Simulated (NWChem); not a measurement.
# C2H2N3, doublet; SMILES N1C=N[N]C=1

Results from NWChem. Spin-unrestricted. In the optimisation the excess spin sits in a" (Cs, its own frame). Geometry: optimised at PBE0/def2-SVP, spin-unrestricted. No stability test was run on the SCF state. Level: M06-2X/def2-SVP with SMD (1 M gas to 1 M solution), gas-phase geometry. Reactions with the solvent are ignored.

| solvent | dielectric constant | solvation free energy (kcal/mol) | cavity-dispersion-structure term (kcal/mol) | dipole in solution (D) |
|---|---|---|---|---|
| water | 78.4 | -10.0 | -1.0 | 2.06 |
| toluene | 2.37 | [?] | -2.9 | 1.84 |
| methanol | 32.6 | -8.5 | 0.4 | 2.05 |
| cyclohexane | 2.02 | -7.0 | -2.6 | 1.81 |

Question: Fill in the missing entries.

Answer: 
- toluene, solvation free energy (kcal/mol): -7.9
